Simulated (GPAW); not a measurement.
# Input and output of a self-consistent single point for Ge3Pd (P1, 4 atoms in the cell) (GPAW)

Method: PBEsol, GPAW PAW datasets PBEsol (made by gpaw-setup) (plane waves; GPAW).

Input:

```python
from ase import Atoms
from ase.units import GPa
from gpaw import GPAW, PW

atoms = Atoms(['Ge', 'Ge', 'Ge', 'Pd'],
              cell=[[4.142020, 0.000000, 0.000000],
                    [0.000000, 4.142020, 0.000000],
                    [0.000000, 0.000000, 4.142020]],
              scaled_positions=[[0.001273, 0.499983, 0.500665],
                                [0.500901, -0.000085, 0.502023],
                                [0.504312, 0.499684, 0.000603],
                                [-0.006486, 0.000418, -0.003291]],
              pbc=True)

calc = GPAW(mode=PW(600),
            xc='PBEsol',
            kpts=(5, 5, 5),
            occupations={'name': 'methfessel-paxton', 'width': 0.272, 'order': 0},
            nbands=-10,
            symmetry={'symmorphic': False, 'tolerance': 0.0005},
            maxiter=150)

atoms.calc = calc

energy = atoms.get_potential_energy()
print('Energy (eV):', round(energy, 6))
forces = atoms.get_forces()
print('Forces (eV/Ang):')
print(forces.round(5))
stress = atoms.get_stress()
print('Stress (GPa, Voigt):', (stress / GPa).round(4))
```

The program printed (abridged):

```
Input parameters:
  kpts: [5 5 5]
  maxiter: 150
  mode: {ecut: 600.0,
         name: pw}
  nbands: -10
  occupations: {name: methfessel-paxton,
                order: 0,
                width: 0.272}
  symmetry: {symmorphic: False,
             tolerance: 0.0005}
  xc: PBEsol

species:
  Ge:
    name: Germanium
    Z: 32.0
    valence: 4
    core: 28
    charge: 0.0
    file: Ge.PBEsol.gz

    # Using partial waves for Ge as LCAO basis

  Pd:
    name: Palladium
    Z: 46.0
    valence: 16
    core: 30
    charge: 0.0
    file: Pd.PBEsol.gz

    # Using partial waves for Pd as LCAO basis

Reference energy: -308327.880000  # eV

Spin-paired calculation

Convergence criteria:
 Maximum [total energy] change in last 3 cyles: 0.0005 eV / valence electron
 Maximum integral of absolute [dens]ity change: 0.0001 electrons / valence electron
 Maximum integral of absolute [eigenst]ate change: 4e-08 eV^2 / valence electron
 Maximum number of scf [iter]ations: 150

Symmetries present (total): 1
Symmetries with fractional translations: 0
125 k-points: 5 x 5 x 5 Monkhorst-Pack grid
63 k-points in the irreducible part of the Brillouin zone
       k-points in crystal coordinates                weights
   0:     0.00000000    0.00000000    0.00000000          1/125
   1:     0.00000000    0.00000000    0.20000000          2/125
   2:     0.00000000    0.00000000    0.40000000          2/125
   [... 7 lines left out ...]
          ...
  62:     0.40000000    0.40000000    0.40000000          2/125

Wave functions: Plane wave expansion
  Cutoff energy: 600.000 eV
  Number of coefficients (min, max): 2349, 2393
  Pulay-stress correction: 0.000000 eV/Ang^3 (de/decut=0.000000)

Occupation numbers: Methfessel-Paxton:
  width: 0.2720  # eV
  order: 0

Eigensolver

Densities:
  Coarse grid: 24*24*24 grid
  Fine grid: 48*48*48 grid
  Total Charge: 0.000000

Density mixing:
  Method: separate
  Backend: pulay
  Linear mixing parameter: 0.05
  old densities: 5
  Damping of long wavelength oscillations: 50

Hamiltonian:
  XC and Coulomb potentials evaluated on a 48*48*48 grid
  External potential:
    NoExternalPotential

XC parameters: PBEsol with 2 nearest neighbor stencil

Number of atoms: 4
Number of atomic orbitals: 24
Number of bands in calculation: 24
Number of valence electrons: 28
Bands to converge: occupied

Density initialized from atomic densities
  24 bands from LCAO basis set

Atomic positions and initial magnetic moments

Positions:
   0 Ge     0.005273    2.070940    2.073764    ( 0.0000,  0.0000,  0.0000)
   1 Ge     2.074742   -0.000352    2.079389    ( 0.0000,  0.0000,  0.0000)
   2 Ge     2.088870    2.069701    0.002498    ( 0.0000,  0.0000,  0.0000)
   3 Pd    -0.026865    0.001731   -0.013631    ( 0.0000,  0.0000,  0.0000)

Unit cell:
           periodic     x           y           z      points  spacing
  1. axis:    yes    4.142020    0.000000    0.000000    24     0.1726
  2. axis:    yes    0.000000    4.142020    0.000000    24     0.1726
  3. axis:    yes    0.000000    0.000000    4.142020    24     0.1726

  Lengths:   4.142020   4.142020   4.142020
  Angles:   90.000000  90.000000  90.000000

Effective grid spacing dv^(1/3) = 0.1726

     iter     time        total  log10-change:
                         energy   eigst   dens
iter:   1 --:--:--   -22.475282
iter:   2 --:--:--   -20.455265   -1.49  -1.00
iter:   3 --:--:--   -19.382664   -1.08  -1.19
iter:   4 --:--:--   -19.404253   -1.23  -1.41
iter:   5 --:--:--   -19.463899   -1.88  -1.58
iter:   6 --:--:--   -19.254741   -1.57  -1.82
iter:   7 --:--:--   -19.419780   -1.76  -2.08
iter:   8 --:--:--   -19.240811   -1.83  -1.70
iter:   9 --:--:--   -19.244303   -2.67  -2.61
iter:  10 --:--:--   -19.241637c  -4.58  -2.70
iter:  11 --:--:--   -19.240946c  -3.33  -2.96
iter:  12 --:--:--   -19.240187c  -4.06  -2.72
iter:  13 --:--:--   -19.240405c  -4.66  -3.35
iter:  14 --:--:--   -19.240419c  -5.85  -3.43
iter:  15 --:--:--   -19.240448c  -5.90  -3.47
iter:  16 --:--:--   -19.240427c  -6.67  -4.14c
iter:  17 --:--:--   -19.240426c  -7.77c -4.63c

Converged after 17 iterations.

Dipole moment: (0.491241, -0.031393, 0.255272) |e|*Ang

Energy contributions relative to reference atoms: (reference = -308327.880000)

Kinetic:        +15.051113
Potential:      -17.928344
External:        +0.000000
XC:             -16.117022
Entropy (-ST):   -0.071733
Local:           -0.210306
SIC:             +0.000000
--------------------------
Free energy:    -19.276293
Extrapolated:   -19.240426

Showing only first 2 kpts
 Kpt  Band  Eigenvalues  Occupancy
  0    12      6.72993    2.00000
  0    13      6.73161    2.00000
  0    14      9.08427    0.00000
  0    15     11.27519    0.00000

  1    12      6.15480    2.00000
  1    13      7.29498    1.99995
  1    14     10.55834    0.00000
  1    15     10.78254    0.00000

Fermi level: 8.07517

No gap
No difference between direct/indirect transitions
Energy (eV): -19.240426

Forces in eV/Ang:
  0 Ge    0.04889    0.00042   -0.00508
  1 Ge   -0.00849   -0.00311   -0.00844
  2 Ge   -0.01636    0.00117    0.02549
  3 Pd   -0.02136    0.00136   -0.01060

Stress tensor:
     0.029208     0.000012    -0.000039
     0.000012     0.029194    -0.000001
    -0.000039    -0.000001     0.029208
Stress (GPa, Voigt): [ 4.6797e+00  4.6774e+00  4.6796e+00 -1.0000e-04 -6.2000e-03  1.9000e-03]
```

The run converged in 17 iterations. GPAW prints stress with tension positive.

The starting cell comes from a database of computed structures (which also holds hypothetical and non-ambient phases and stackings), without a prior relaxation at this level. Its atoms were displaced at random from the sites of space group no. 221. Spin polarisation is off. With a pressure of about -5 GPa the cell is away from its equilibrium volume at this level.

Cost on one core of a shared machine: roughly 50 s.
